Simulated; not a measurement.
Input and output of a self-consistent single point for TiSi2 (C2, 6 atoms in the cell) (unnamed code).

Method of the run: PBE, norm-conserving files (source: dft) (plane waves; the unnamed code).

The change in words: lattice scaled by 0.98; basis.ecutwfc: 420 eV → 1730 eV; hamiltonian.pseudopotentials: {kind: paw} (the program's default PAW files) → {kind: nc, source: dft}. Reference geometry:
```
CELL_PARAMETERS angstrom
      0.00000     4.12987     4.27569
      2.39668     0.00000     4.27569
      2.39668     4.12987     0.00000
ATOMIC_POSITIONS crystal
  Ti 0.50585 0.50585 0.49415
  Ti 0.75000 0.75000 0.75000
  Si 0.83743 0.16257 0.83743
  Si 0.16257 0.83743 0.16257
  Si 0.41257 0.08743 0.41257
  Si 0.08743 0.41257 0.08743
```

Reference input (self-consistent single point, DFT, PBE, plane waves, default PAW files): basis.ecutwfc = 420 eV; kpoints.mp_grid.grid = 5 5 5; hamiltonian.xc = pbe; hamiltonian.pseudopotentials = {kind: paw} (the program's default PAW files); scf.occupations.method = gaussian; scf.occupations.width = 0.1 eV. This run's input differs from it in these lines:

Input for the unnamed code:
```diff
@@ -3,5 +3,5 @@
   lattice:
-    - [0.000000, 4.129868, 4.275689]
-    - [2.396679, 0.000000, 4.275689]
-    - [2.396679, 4.129868, 0.000000]
+    - [0.000000, 4.047271, 4.190175]
+    - [2.348745, 0.000000, 4.190175]
+    - [2.348745, 4.047271, 0.000000]
   atoms:
@@ -14,3 +14,3 @@
 basis:
-  ecutwfc: 420.0 eV
+  ecutwfc: 1730.0 eV
 kpoints:
@@ -21,3 +21,4 @@
   pseudopotentials:
-    kind: paw
+    kind: nc
+    source: dft
 scf:
```

The program printed (abridged):

```
SCF iter   1: F=—  HF=-3700.881670 eV  |F-HF|=—  |Δ(HF+E_count)|=         —  Δρ=3.91e-2  dr2=2.08e0  ethr=3.10e-3  ⟨swp⟩=9.0  Hψ=6228  notcnv=0  defer=1
all-band conjugate gradients solve this SCF's bands
preconditioner: auto → Kerker (q_TF=auto, 2.432 Å⁻¹)
SCF iter   2: F=—  HF=-3700.489554 eV  |F-HF|=—  |Δ(HF+E_count)|=   3.92e-1  Δρ=2.42e-2  dr2=5.67e-1  ethr=3.10e-3  ⟨swp⟩=2.9  Hψ=1552  notcnv=0  defer=36
   [... lines left out ...]
SCF iter   6: F=—  HF=-3700.292903 eV  |F-HF|=—  |Δ(HF+E_count)|=   7.17e-4  Δρ=3.37e-4  dr2=1.74e-4  ethr=8.90e-6  ⟨swp⟩=2.1  Hψ=1205  notcnv=0  defer=52
SCF iter   7: F=—  HF=-3700.292881 eV  |F-HF|=—  |Δ(HF+E_count)|=   2.19e-5  Δρ=6.02e-5  dr2=2.66e-6  ethr=4.36e-7  ⟨swp⟩=2.9  Hψ=1720  notcnv=0  defer=52
SCF iter   8: F=—  HF=-3700.292717 eV  |F-HF|=—  |Δ(HF+E_count)|=   1.63e-4  Δρ=1.59e-5  dr2=3.81e-7  ethr=6.65e-9  ⟨swp⟩=3.0  Hψ=1989  notcnv=0  defer=52
SCF iter   9: F=-3700.292717 eV  HF=-3700.292717 eV  |F-HF|=8.29e-9  |Δ(HF+E_count)|=   3.96e-8  Δρ=2.63e-6  dr2=9.62e-9  ethr=2.50e-10  ⟨swp⟩=15.9  Hψ=5923  notcnv=0
SCF 1 converged in 9 iterations: F = -3700.292717 eV  dr2 = 9.62e-9
Free energy (F): -3700.292717 eV
Internal energy: -3700.280125 eV  (E = F + TS)
E sigma→0 (E₀):  -3700.286421 eV
Entropy (-TS):   -0.012592 eV (-2.099 meV/atom)
Fermi energy:    13.324125 eV
--- Forces (eV/Å), atoms counted from 1 ---
  atom   1  Ti     0.00000000    -0.00000000    -0.87809592
  atom   2  Ti     0.00000000    -0.00000000     0.09487463
  atom   3  Si    -0.00663689     0.00273614     0.03970210
  atom   4  Si     0.00663689    -0.00273614     0.03970210
  atom   5  Si     0.19162989    -0.01405561     0.35190532
  atom   6  Si    -0.19162989     0.01405561     0.35190532
--- Stress (GPa, compression-positive) ---
       10.324240      -0.698053      -0.000000
       -0.698053       8.227567       0.000000
       -0.000000       0.000000      14.246264
  P = ⅓ Tr σ = 10.9327 GPa (109.327 kbar)
  The stress holds the Pulay correction. Without it, at fixed plane waves, as pw.x and ABINIT print it: P = 10.9286 GPa
```

The run converged in 9 iterations. Against the reference run the pressure goes from 0.83 to 10.93 GPa and the largest force goes from 0.731 to 0.878 eV/Å.

The starting cell comes from a database of computed structures (which also holds hypothetical and non-ambient phases and stackings), without a prior relaxation at this level. Its lattice was rescaled by up to half a per cent. One atom was moved a little off its site on purpose. For this run, on top of that: lattice scaled by 0.98. Spin polarisation is off. The unnamed code's pressure includes its estimate of the finite-basis (Pulay) stress.

Cost on one core of a shared machine: roughly 30 s.
